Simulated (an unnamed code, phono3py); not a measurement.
# Phonon transport in CdF2 (Fm-3m), part 3 of 4

How well does the lattice of CdF2 conduct heat?

Measurements to reproduce:
- thermal conductivity 4.3 W/m/K near room temperature (given in “Predicting the lattice thermal conductivity of solids by solving the Boltzmann transport equation: AFLOW - AAPL an automated, accurate and efficient framework”, 2017, arXiv:1611.05481)

unnamed code; DFT LDA, scalar-relativistic, plane waves, PAW.

So far, κ at 300 K (relaxation time) (W/m/K): step 6 (third-order constants on small settings) 5.62. Also highest frequency (cm⁻¹): step 6 414. The relaxed cell has a = 5.297 Å (conventional setting).

## 7. Third-order constants and the Boltzmann equation, third order supercell 3×3×3, atoms in the supercell 81

The supercell must be wider than twice the pair cutoff, and the number of displaced cells grows with the pairs inside it, which is where the cost lies.

The input, input.yaml:

```yaml
crystal:
  lattice:
    - [0.0, 2.6487179377, 2.6487179377]
    - [2.6487179377, 0.0, 2.6487179377]
    - [2.6487179377, 2.6487179377, 0.0]
  atoms:
    - { symbol: Cd, position: [0.0, 0.0, 0.0] }
    - { symbol: F, position: [0.25, 0.25, 0.25] }
    - { symbol: F, position: [0.75, 0.75, 0.75] }
kpoints:
  mp_grid: { grid: [6, 6, 6] }
hamiltonian:
  xc: lda
scf:
  occupations: { method: fixed }
output:
  eigenvalues: true
phonons:
  method: fd
  dielectric: true
  qmesh: [6, 6, 6]
  temperatures: { t_max: 1000, t_step: 50 }
  qpath:
    path:
      - [[0.0, 0.0, 0.0], [0.5, 0.0, 0.5], [0.625, 0.25, 0.625]]
      - [[0.375, 0.375, 0.75], [0.0, 0.0, 0.0], [0.5, 0.5, 0.5], [0.5, 0.25, 0.75], [0.5, 0.0, 0.5]]
    npoints: 10
  third_order: { supercell: [3, 3, 3], pair_cutoff: 2.799 }
  lattice_thermal_conductivity:
    qmesh: [21, 21, 21]
    temperatures: [100.0, 150.0, 200.0, 300.0, 400.0, 500.0, 600.0, 800.0]
    isotope_mass_variance: [{ species: Cd, variance: 0.0002716 }, { species: F, variance: 0.0 }]
    solution: relaxation_time
```

Run with:

```console
> dft run input.yaml --threads 16 --pin off --max-ram 30720MiB --backend cpu --events-out ev --progress --plain --runs-dir out
```

Numbers of over 12 decimals in the logs are rounded to 6 here.

Log:

```text
[...]
Crystal: 18 atoms, lattice volume = 222.992 Å³
Basis set: ecut = 420 eV, 4419 PW (Γ), FFT grids on a1, −a1+a2+a3, −a1+a3
Bands: 123, of which v1, the nominal top of the filled ones, is band 102 counted from 1 (101 counted from 0)
Symmetry: 24 space group operations
k-points: 16 of 36
[...]
SCF iter   1: F=—  HF=-58238.110916 eV  |F-HF|=—  |Δ(HF+E_count)|=         —  Δρ=1.99e-7  dr2=4.05e-11  ethr=1.00e-12  ⟨swp⟩=3.0  Hψ=4957  notcnv=0
[...]
SCF iter   2: F=-58238.110916 eV  HF=-58238.110916 eV  |F-HF|=2.18e-11  |Δ(HF+E_count)|=  7.28e-12  Δρ=1.22e-7  dr2=1.61e-11  ethr=1.00e-12  ⟨swp⟩=3.0  Hψ=4085  notcnv=0
SCF 1 converged in 2 iterations: F = -58238.110916 eV  dr2 = 1.61e-11
[...]
Crystal: 3 atoms, lattice volume = 37.165 Å³
Basis set: ecut = 420 eV, 725 PW (Γ), exchange–correlation on 54×54×54 points (8 copies of the dense FFT grid, shifted against one another)
Bands: 21, of which v1, the nominal top of the filled ones, is band 17 counted from 1 (16 counted from 0)
Symmetry: 48 space group operations
k-points: 30 of 216 (irreducible under 8 space group operations, time reversal used)
[...]
SCF iter   3: F=-9706.351820 eV  HF=-9706.351820 eV  |F-HF|=0.00e0  |Δ(HF+E_count)|=    0.00e0  Δρ=7.48e-8  dr2=8.90e-13  ethr=1.00e-12  ⟨swp⟩=1.0  Hψ=1380  notcnv=0
SCF 2 converged in 3 iterations: F = -9706.351820 eV  dr2 = 8.90e-13
[...]
Symmetry: 2 space group operations
k-points: 16 of 36 (time reversal used)
[...]
SCF iter   9: F=-58238.110884 eV  HF=-58238.110884 eV  |F-HF|=0.00e0  |Δ(HF+E_count)|=    0.00e0  Δρ=2.22e-8  dr2=9.94e-13  ethr=1.00e-12  ⟨swp⟩=5.0  Hψ=7122  notcnv=0
SCF 3 converged in 9 iterations: F = -58238.110884 eV  dr2 = 9.94e-13
[...]
Symmetry: 1 space group operations
k-points: 20 of 36 (time reversal used)
[...]
SCF iter   9: F=-58238.110892 eV  HF=-58238.110892 eV  |F-HF|=7.28e-12  |Δ(HF+E_count)|=    0.00e0  Δρ=1.67e-8  dr2=6.67e-13  ethr=1.00e-12  ⟨swp⟩=5.0  Hψ=8332  notcnv=0
SCF 4 converged in 9 iterations: F = -58238.110892 eV  dr2 = 6.67e-13
[...]
SCF iter   8: F=-58238.110897 eV  HF=-58238.110897 eV  |F-HF|=0.00e0  |Δ(HF+E_count)|=  1.46e-11  Δρ=4.62e-8  dr2=5.35e-12  ethr=1.00e-12  ⟨swp⟩=4.0  Hψ=8062  notcnv=0
SCF 5 converged in 8 iterations: F = -58238.110897 eV  dr2 = 5.35e-12
[...]
SCF iter   5: F=-58238.110897 eV  HF=-58238.110897 eV  |F-HF|=7.28e-12  |Δ(HF+E_count)|=  7.28e-12  Δρ=2.40e-8  dr2=8.87e-13  ethr=1.00e-12  ⟨swp⟩=4.1  Hψ=6510  notcnv=0
SCF 6 converged in 5 iterations: F = -58238.110897 eV  dr2 = 8.87e-13
[...]
SCF iter   8: F=-58238.110898 eV  HF=-58238.110898 eV  |F-HF|=7.28e-12  |Δ(HF+E_count)|=  7.28e-12  Δρ=3.24e-8  dr2=2.30e-12  ethr=1.00e-12  ⟨swp⟩=5.0  Hψ=9450  notcnv=0
SCF 7 converged in 8 iterations: F = -58238.110898 eV  dr2 = 2.30e-12
[...]
SCF iter   4: F=-58238.110898 eV  HF=-58238.110898 eV  |F-HF|=7.28e-12  |Δ(HF+E_count)|=  1.46e-11  Δρ=6.52e-8  dr2=6.16e-12  ethr=1.00e-12  ⟨swp⟩=4.0  Hψ=8897  notcnv=0
SCF 8 converged in 4 iterations: F = -58238.110898 eV  dr2 = 6.16e-12
[...]
Basis set: ecut = 420 eV, 4365 PW (Γ), FFT grids on a1, a2, −3a1−3a2+a3
SCF iter   1: F=—  HF=-58238.110911 eV  |F-HF|=—  |Δ(HF+E_count)|=         —  Δρ=1.98e-7  dr2=3.83e-11  ethr=1.00e-12  ⟨swp⟩=3.0  Hψ=4656  notcnv=0
[...]
SCF 9 converged in 2 iterations: F = -58238.110911 eV  dr2 = 1.53e-11
[...]
SCF 10 converged in 9 iterations: F = -58238.110883 eV  dr2 = 7.33e-13
[...]
SCF 11 converged in 8 iterations: F = -58238.110893 eV  dr2 = 3.96e-12
[...]
SCF 12 converged in 5 iterations: F = -58238.110893 eV  dr2 = 8.62e-13
Basis set: ecut = 420 eV, 4339 PW (Γ), FFT grids on a1, a1+a2, 2a1+a3
k-points: 15 of 36
[...]
SCF 13 converged in 2 iterations: F = -58238.110924 eV  dr2 = 1.70e-11
[...]
SCF 14 converged in 8 iterations: F = -58238.110897 eV  dr2 = 5.18e-12
k-points: 15 of 36 (time reversal used)
[...]
SCF 15 converged in 8 iterations: F = -58238.110897 eV  dr2 = 3.23e-12
[...]
SCF 16 converged in 8 iterations: F = -58238.110906 eV  dr2 = 5.97e-12
[...]
SCF 17 converged in 4 iterations: F = -58238.110906 eV  dr2 = 3.86e-12
[...]
SCF 18 converged in 8 iterations: F = -58238.110906 eV  dr2 = 6.15e-12
[...]
SCF 19 converged in 4 iterations: F = -58238.110906 eV  dr2 = 3.89e-12
Basis set: ecut = 420 eV, 4341 PW (Γ), FFT grids on a1, 2a1+a2−a3, −a1+a3
k-points: 13 of 36
[...]
SCF 20 converged in 2 iterations: F = -58238.110919 eV  dr2 = 1.60e-11
k-points: 13 of 36 (time reversal used)
[...]
SCF 21 converged in 9 iterations: F = -58238.110885 eV  dr2 = 7.73e-13
[...]
SCF 22 converged in 9 iterations: F = -58238.110895 eV  dr2 = 7.49e-13
[...]
SCF 23 converged in 8 iterations: F = -58238.110900 eV  dr2 = 4.83e-12
[...]
SCF 24 converged in 4 iterations: F = -58238.110900 eV  dr2 = 5.82e-12
[...]
SCF 25 converged in 8 iterations: F = -58238.110901 eV  dr2 = 2.65e-12
[...]
SCF 26 converged in 4 iterations: F = -58238.110901 eV  dr2 = 5.57e-12
Basis set: ecut = 420 eV, 4329 PW (Γ), FFT grids on a1, a2, −a1+a2+a3
[...]
SCF 27 converged in 2 iterations: F = -58238.110916 eV  dr2 = 1.51e-11
[...]
SCF 28 converged in 9 iterations: F = -58238.110882 eV  dr2 = 1.23e-12
[...]
SCF 29 converged in 9 iterations: F = -58238.110891 eV  dr2 = 6.66e-13
[...]
Basis set: ecut = 420 eV, 4335 PW (Γ), FFT grids on a1, a1+a2, 2a1+a3
k-points: 12 of 36
[...]
Basis set: ecut = 420 eV, 4317 PW (Γ), FFT grids on a1, a2, −3a1+3a2+a3
Symmetry: 96 space group operations
k-points: 10 of 36
[...]
Basis set: ecut = 420 eV, 4369 PW (Γ), FFT grids on a1, a2, −2a1−2a2+a3
Symmetry: 72 space group operations
k-points: 7 of 36
[...]
Crystal: 81 atoms, lattice volume = 1003.462 Å³
Basis set: ecut = 420 eV, 19603 PW (Γ)
Bands: 551, of which v1, the nominal top of the filled ones, is band 459 counted from 1 (458 counted from 0)
k-points: 3 of 8
[...]
Symmetry: 12 space group operations
k-points: 4 of 8
[...]
Symmetry: 6 space group operations
[...]
k-points: 6 of 8
[...]
k-points: 8
[...]
SCF 99 converged in 9 iterations: F = -262071.491674 eV  dr2 = 6.13e-10
[...]
SCF 100 converged in 9 iterations: F = -262071.492749 eV  dr2 = 6.49e-10
[...]
SCF iter   9: F=-262071.492180 eV  HF=-262071.492180 eV  |F-HF|=5.24e-10  |Δ(HF+E_count)|=  2.04e-10  Δρ=2.91e-7  dr2=7.24e-10  ethr=1.00e-12  ⟨swp⟩=4.0  Hψ=10005  notcnv=0
SCF 101 converged in 9 iterations: F = -262071.492180 eV  dr2 = 7.24e-10
[...]
SCF iter   9: F=-262071.492279 eV  HF=-262071.492279 eV  |F-HF|=3.49e-10  |Δ(HF+E_count)|=  2.04e-10  Δρ=2.55e-7  dr2=5.99e-10  ethr=1.00e-12  ⟨swp⟩=4.0  Hψ=10032  notcnv=0
SCF 102 converged in 9 iterations: F = -262071.492279 eV  dr2 = 5.99e-10
[...]
SCF iter   9: F=-262071.493841 eV  HF=-262071.493841 eV  |F-HF|=8.73e-11  |Δ(HF+E_count)|=  2.04e-10  Δρ=1.78e-7  dr2=2.63e-10  ethr=1.00e-12  ⟨swp⟩=3.0  Hψ=10719  notcnv=0
SCF 103 converged in 9 iterations: F = -262071.493841 eV  dr2 = 2.63e-10
[...]
SCF iter   9: F=-262071.493560 eV  HF=-262071.493560 eV  |F-HF|=2.91e-10  |Δ(HF+E_count)|=  5.82e-10  Δρ=2.42e-7  dr2=4.48e-10  ethr=1.00e-12  ⟨swp⟩=3.0  Hψ=11584  notcnv=0
SCF 104 converged in 9 iterations: F = -262071.493560 eV  dr2 = 4.48e-10
[...]
SCF iter   9: F=-262071.492792 eV  HF=-262071.492792 eV  |F-HF|=1.16e-10  |Δ(HF+E_count)|=  5.53e-10  Δρ=2.43e-7  dr2=4.76e-10  ethr=1.00e-12  ⟨swp⟩=3.2  Hψ=8685  notcnv=0
SCF 105 converged in 9 iterations: F = -262071.492792 eV  dr2 = 4.76e-10
[...]
SCF iter   9: F=-262071.494691 eV  HF=-262071.494691 eV  |F-HF|=1.16e-10  |Δ(HF+E_count)|=  2.62e-10  Δρ=1.85e-7  dr2=2.67e-10  ethr=1.00e-12  ⟨swp⟩=3.0  Hψ=8682  notcnv=0
SCF 106 converged in 9 iterations: F = -262071.494691 eV  dr2 = 2.67e-10
[...]
SCF iter   9: F=-262071.492696 eV  HF=-262071.492696 eV  |F-HF|=0.00e0  |Δ(HF+E_count)|=  6.40e-10  Δρ=1.99e-7  dr2=3.45e-10  ethr=1.00e-12  ⟨swp⟩=3.0  Hψ=8682  notcnv=0
SCF 107 converged in 9 iterations: F = -262071.492696 eV  dr2 = 3.45e-10
[...]
SCF iter   9: F=-262071.494647 eV  HF=-262071.494647 eV  |F-HF|=2.91e-11  |Δ(HF+E_count)|=  1.75e-10  Δρ=1.93e-7  dr2=2.96e-10  ethr=1.00e-12  ⟨swp⟩=3.0  Hψ=8838  notcnv=0
SCF 108 converged in 9 iterations: F = -262071.494647 eV  dr2 = 2.96e-10
[...]
SCF iter   9: F=-262071.494133 eV  HF=-262071.494133 eV  |F-HF|=1.75e-10  |Δ(HF+E_count)|=  4.07e-10  Δρ=1.95e-7  dr2=3.07e-10  ethr=1.00e-12  ⟨swp⟩=3.0  Hψ=10904  notcnv=0
SCF 109 converged in 9 iterations: F = -262071.494133 eV  dr2 = 3.07e-10
[...]
SCF iter   9: F=-262071.493294 eV  HF=-262071.493294 eV  |F-HF|=1.46e-10  |Δ(HF+E_count)|=  4.95e-10  Δρ=2.14e-7  dr2=3.65e-10  ethr=1.00e-12  ⟨swp⟩=3.0  Hψ=11576  notcnv=0
SCF 110 converged in 9 iterations: F = -262071.493294 eV  dr2 = 3.65e-10
SCF converged after 2 iterations
Free energy (F): -58238.110916 eV
[...]
Internal energy: -58238.110916 eV  (E = F + TS)
E sigma→0 (E₀):  -58238.110916 eV
Fermi energy:    6.788238 eV
[...]
--- Band table (eV; the first three rows and the last of 16) ---
  k-point 0: bands = [... 98 lower, 6.5074, 6.5074, 6.7119, 6.7119, 9.8020, 12.7907, 12.7907, 14.1911, ... 17 higher]
  k-point 1: bands = [... 98 lower, 6.5074, 6.5542, 6.5913, 6.5913, 11.0428, 12.0296, 12.7907, 13.2920, ... 17 higher]
  k-point 2: bands = [... 98 lower, 6.4656, 6.4656, 6.6352, 6.6352, 10.8251, 10.8251, 14.1348, 14.1348, ... 17 higher]
  k-point 15: bands = [... 98 lower, 6.6215, 6.6215, 6.7882, 6.7882, 13.8764, 13.8764, 14.1911, 14.1911, ... 17 higher]
--- Phonons: 48 displaced members + 10 references (amplitude of the first 0.0025 Å, Σ member SCF iterations 341) ---
  ASR residual: 7.407e-4 → 0.000e0 eV/Å²; symmetrization residual: 1.007e-4 eV/Å²
  largest component of a force at the reference: 7.1e-7 eV/Å
  ASR residual per site (eV/Å²): 7.41e-4 5.90e-4 5.90e-4
  Γ frequencies (cm⁻¹): 0.00 0.00 0.00 236.94 236.94 236.94 318.73 318.73 318.73
[...]
ε∞ (high-frequency dielectric tensor):
        2.931820    -0.000000    -0.000000
        0.000000     2.931820    -0.000000
        0.000000     0.000000     2.931820
[...]
Born effective charges Z* (e; rows j = field, columns β = displacement):
    site 0:
         2.45869   -0.00000   -0.00000
         0.00000    2.45869    0.00000
         0.00000   -0.00000    2.45869
    site 1:
        -1.22935    0.00000    0.00000
        -0.00000   -1.22935   -0.00000
         0.00000    0.00000   -1.22935
    site 2:
        -1.22935    0.00000    0.00000
        -0.00000   -1.22935   -0.00000
         0.00000    0.00000   -1.22935
  Z* charge neutrality: 2.731e-5 e pre-enforcement
[...]
optical modes at Γ without the LO–TO term, one row a degenerate level:
      ω (cm⁻¹)  modes    IR ((D/Å)²/amu)
        236.94      3            14.7334
        318.73      3             0.0000
  optical modes at Γ + LO–TO along q̂ = [1.0000, 0.0000, 0.0000]:
      ω (cm⁻¹)  modes    IR ((D/Å)²/amu)
        236.94      2             9.8223
        318.73      3             0.0000
        390.22      1             4.9111
  optical modes at Γ + LO–TO along q̂ = [0.0000, 1.0000, 0.0000]:
      ω (cm⁻¹)  modes    IR ((D/Å)²/amu)
        236.94      2             9.8223
        318.73      3             0.0000
        390.22      1             4.9111
  optical modes at Γ + LO–TO along q̂ = [0.0000, 0.0000, 1.0000]:
      ω (cm⁻¹)  modes    IR ((D/Å)²/amu)
        236.94      2             9.8223
        318.73      3             0.0000
        390.22      1             4.9111
--- Phonons (by wavevector): 16 wavevectors in 10 supercells ---
  supercell 1 (6 cells, vectors [1, 0, 0], [0, 3, -3], [0, 0, 2] in multiples of the cell's): 6 displaced members by 0.0025 Å; free energy -58238.110916 eV; taken off its force constants: by the sum rule 8.7e-4, by the symmetrisation 4.8e-5 eV/Å²
[...]
q = [0.0000, 0.0000, 0.0000] (star 1, supercell 1; hermiticity 4.27e-17, symmetrization 3.33e-6): -0.00 0.00 0.00 236.94 236.94 236.94 318.73 318.73 318.73
[...]
joined force constants: q→R imaginary residual 1.12e-18
[...]
159 force-constant blocks with the first atom in the home cell, fitted with 21 parameters over 6 symmetry orbits; no atom triplet left out
[...]
T (K)   relaxation time
      100.00           17.9491
      150.00           10.8021
      200.00            7.9507
      300.00            5.3672
      400.00            4.1309
      500.00            3.3972
      600.00            2.9086
      800.00            2.2947
```

Wall time 34 min (16 threads of Arm Neoverse N1, shared host); peak memory 15 GiB; 8.8 h of CPU time.

Numbers from this step:

```
zero-point energy                          : 0.1291 eV/cell
κ at 300 K (relaxation time)               : 5.367 W/m/K
mean free path at half of κ                : 4.58 nm
share of κ above the three lowest branches : 0.291
largest relative sum-rule correction       : 0.07238
```

LO-TO term included. Phonon branches along the path, in cm⁻¹:

| point | branch 1 | branch 2 | branch 3 | branch 4 | branch 5 | branch 6 | branch 7 | branch 8 | branch 9 |
| --- | --- | --- | --- | --- | --- | --- | --- | --- | --- |
| Γ | 0 | 0 | 0 | 237 | 237 | 319 | 319 | 319 | 390 |
| halfway | 61 | 61 | 149 | 204 | 204 | 246 | 345 | 345 | 400 |
| X | 111 | 111 | 117 | 156 | 156 | 199 | 366 | 366 | 414 |
| halfway | 110 | 120 | 121 | 166 | 175 | 194 | 362 | 363 | 411 |
| U | 106 | 128 | 142 | 179 | 191 | 217 | 350 | 356 | 405 |
| jump to K | 106 | 128 | 142 | 179 | 191 | 217 | 350 | 356 | 405 |
| halfway | 74 | 78 | 142 | 201 | 281 | 282 | 306 | 330 | 386 |
| Γ | 0 | 0 | 0 | 237 | 237 | 319 | 319 | 319 | 390 |
| halfway | 64 | 64 | 125 | 249 | 249 | 311 | 311 | 312 | 379 |
| L | 88 | 88 | 187 | 266 | 266 | 299 | 299 | 307 | 361 |
| halfway | 98 | 124 | 171 | 196 | 202 | 294 | 297 | 354 | 390 |
| W | 114 | 137 | 139 | 158 | 158 | 292 | 292 | 377 | 404 |
| halfway | 113 | 124 | 126 | 151 | 187 | 210 | 347 | 370 | 409 |
| X | 111 | 111 | 117 | 156 | 156 | 199 | 366 | 366 | 414 |

The phonon branches as a text plot (rows in cm⁻¹):

```
    405 |      *************                            *********
    388 |******             *****************        ***
    370 |         ******                     **** ***  **********
    353 |      ***     *****                     *    *       *
    336 |   ***            ******                   **      **
    319 |***                ***  *************    **
    302 |  *                   *****         ************  *
    284 |   *                ** *                       ****
    267 |    **             *  * *             ****
    250 |      *           * **   ***      ****    *        *
    233 |***                *       *******         *        *
    215 |   *** *        ***     ***                 *
    198 |      ** ******* *    **                     *       ***
    181 |        *     ****  **                ******* **   **
    164 |       * ******   *****              *       ******   **
    146 |      *  **      **    *            *          *******
    129 |    **     *   *****    *          *         **  *****
    112 |           *******  **                     **  *********
     95 |   *     **       *****  **       *    ********
     78 |       **              *         *  ***
     60 |  *   *                 ****    * **
     43 | * ***                   ***     *
     26 |  *                        **  **
      9 |**                          ****
         Γ           X  U|K            Γ         L        W     X
```

Lattice thermal conductivity, RTA xx against temperature:

| temperature (K) | lattice thermal conductivity, RTA xx (W/m/K) |
| --- | --- |
| 100 | 17.9 |
| 150 | 10.8 |
| 200 | 7.95 |
| 300 | 5.37 |
| 400 | 4.13 |
| 500 | 3.40 |
| 600 | 2.91 |
| 800 | 2.29 |

The modes has structure finer than the step of the table below, so its rows give means over 10 cm⁻¹, whole bins alone (the curve runs from -10 to 436 cm⁻¹). Peaks (cm⁻¹: height): Cd 96.5: 0.0366, 172.2: 0.0297; F 130.2: 0.0118, 233.9: 0.0214, 323.6: 0.0336, 390.9: 0.0312.

Phonopy on the run's constants, 19x19x19 mesh, Gaussian sigma 3.2 cm⁻¹. The modes by wavenumber; means over each step; values in 1/cm⁻¹/cell:

| wavenumber (cm⁻¹) | Cd | F |
| --- | --- | --- |
| 0 | 3.2e-5 | 9.7e-6 |
| 10 | 2.1e-4 | 6.9e-5 |
| 20 | 6.9e-4 | 2.3e-4 |
| 30 | 0.00156 | 5.0e-4 |
| 40 | 0.00282 | 8.7e-4 |
| 50 | 0.00461 | 0.00136 |
| 60 | 0.00704 | 0.00193 |
| 70 | 0.0110 | 0.00264 |
| 80 | 0.0183 | 0.00356 |
| 90 | 0.0321 | 0.00476 |
| 100 | 0.0357 | 0.00456 |
| 110 | 0.0288 | 0.00377 |
| 120 | 0.0152 | 0.00562 |
| 130 | 0.0128 | 0.0106 |
| 140 | 0.00836 | 0.00772 |
| 150 | 0.00947 | 0.00785 |
| 160 | 0.0191 | 0.0136 |
| 170 | 0.0282 | 0.0160 |
| 180 | 0.0239 | 0.0165 |
| 190 | 0.0115 | 0.0173 |
| 200 | 0.00446 | 0.0185 |
| 210 | 0.00255 | 0.0188 |
| 220 | 0.00232 | 0.0197 |
| 230 | 0.00217 | 0.0199 |
| 240 | 0.00172 | 0.0189 |
| 250 | 0.00130 | 0.0192 |
| 260 | 9.3e-4 | 0.0177 |
| 270 | 7.4e-4 | 0.0161 |
| 280 | 6.6e-4 | 0.0145 |
| 290 | 8.4e-4 | 0.0182 |
| 300 | 8.6e-4 | 0.0206 |
| 310 | 7.6e-4 | 0.0239 |
| 320 | 7.4e-4 | 0.0302 |
| 330 | 7.4e-4 | 0.0311 |
| 340 | 7.1e-4 | 0.0290 |
| 350 | 7.3e-4 | 0.0276 |
| 360 | 7.8e-4 | 0.0268 |
| 370 | 6.6e-4 | 0.0195 |
| 380 | 0.00134 | 0.0169 |
| 390 | 0.00251 | 0.0298 |
| 400 | 9.5e-4 | 0.0292 |
| 410 | 1.7e-4 | 0.0137 |
| 420 | 4.7e-6 | 8.1e-4 |
| 430 | 0 | 0 |

Distinct triplets, nearest first. Third order norms, by row:

| sites | side 1 (Å) | side 2 (Å) | side 3 (Å) | norm of the 27 components (eV/Å³) |
| --- | --- | --- | --- | --- |
| Cd-Cd-Cd | 0 | 0 | 0 | 0 |
| F-F-F | 0 | 0 | 0 | 38.69 |
| Cd-F-F | 0 | 2.29 | 2.29 | 18.63 |
| Cd-F-Cd | 0 | 2.29 | 2.29 | 19.46 |
| Cd-F-F | 2.29 | 2.29 | 2.65 | 0.915 |
| F-F-F | 0 | 2.65 | 2.65 | 5.082 |

Born charge (rows field, columns displacement) (e), principal values of the symmetric part by kind of site:

| atom | atoms with these values | low | middle | high | mean |
| --- | --- | --- | --- | --- | --- |
| Cd1 | 1 | 2.46 | 2.46 | 2.46 | 2.46 |
| F2 | 2 | -1.23 | -1.23 | -1.23 | -1.23 |

In full for Cd1:

```
2.46 0.00 0.00
0.00 2.46 0.00
0.00 0.00 2.46
```

RTA, 300 K. Kappa by branch, by row:

| branch (by rank) | mean frequency (THz) | mean rms speed (km/s) | median lifetime (ps) | share of kappa |
| --- | --- | --- | --- | --- |
| 1 | 2.65 | 1.28 | 1.82 | 0.16 |
| 2 | 3.08 | 1.99 | 1.58 | 0.27 |
| 3 | 4.59 | 2.25 | 0.843 | 0.279 |
| 4 | 5.85 | 2.45 | 0.33 | 0.053 |
| 5 | 6.53 | 3.17 | 0.296 | 0.08 |
| 6 | 7.84 | 3.78 | 0.286 | 0.1 |
| 7 | 9.73 | 2.47 | 0.277 | 0.041 |
| 8 | 10.4 | 1.49 | 0.256 | 0.013 |
| 9 | 11.78 | 0.96 | 0.188 | 0.004 |

Spectral kappa at 300 K, relaxation time (W/m/K/THz) against frequency; read off at these points:

frequency (THz), spectral kappa at 300 K, relaxation time (W/m/K/THz) and a bar:
```
     0.25       0.35 ##########
     0.75       0.78 ######################
     1.25       0.96 ###########################
     1.75       1.07 ##############################
     2.25       0.94 ##########################
     2.75       0.95 ###########################
     3.25       0.76 #####################
     3.75       0.55 ###############
     4.25       0.34 #########
     4.75       0.33 #########
     5.25       0.34 #########
     5.75       0.32 #########
     6.25       0.35 ##########
     6.75       0.35 ##########
     7.25       0.30 ########
     7.75       0.29 ########
     8.25       0.26 #######
     8.75       0.23 ######
     9.25       0.19 #####
     9.75       0.16 ####
    10.25       0.10 ###
    10.75       0.05 #
    11.25       0.01 
    11.75       0.02 
    12.25       0.01
```

Relaxation-time solution. The share of κ carried by shorter paths by mean free path:

| mean free path (nm) | 100 K | 300 K | 800 K |
| --- | --- | --- | --- |
| 0.316 | 0 | 0.006 | 0.086 |
| 0.464 | 0 | 0.015 | 0.237 |
| 0.681 | 0.001 | 0.041 | 0.376 |
| 1 | 0.001 | 0.109 | 0.427 |
| 1.47 | 0.004 | 0.287 | 0.5 |
| 2.15 | 0.009 | 0.362 | 0.572 |
| 3.16 | 0.026 | 0.417 | 0.635 |
| 4.64 | 0.081 | 0.503 | 0.694 |
| 6.81 | 0.165 | 0.57 | 0.764 |
| 10 | 0.203 | 0.635 | 0.816 |
| 14.7 | 0.259 | 0.694 | 0.854 |
| 21.5 | 0.357 | 0.764 | 0.888 |
| 31.6 | 0.43 | 0.807 | 0.933 |
| 46.4 | 0.508 | 0.859 | 0.943 |
| 68.1 | 0.583 | 0.895 | 0.974 |
| 100 | 0.665 | 0.928 | 1 |
| 147 | 0.719 | 0.94 | 1 |
| 215 | 0.786 | 0.991 | 1 |
| 316 | 0.828 | 1 | 1 |
| 464 | 0.894 | 1 | 1 |
| 681 | 0.894 | 1 | 1 |
| 1000 | 0.959 | 1 | 1 |
| 1470 | 1 | 1 | 1 |

[end of part 3 of 4]

[Logs are printed without paths, hosts, clocks, repeated set-up lines and the standing remarks that a program may print on its own settings, such as how far it seeks lower states.]

[Hosts, paths, dates, database ids (printed as entryN), source tags and the programs' standing remarks are cut or masked in the printed files.]

[A step with changed settings may run another functional than the one named; its input shows which.]

[Pressures of single members of a volume series are the stress at the run's cutoff; with an incomplete basis they can lie off −dE/dV of the same runs, and they are not shown converged.]
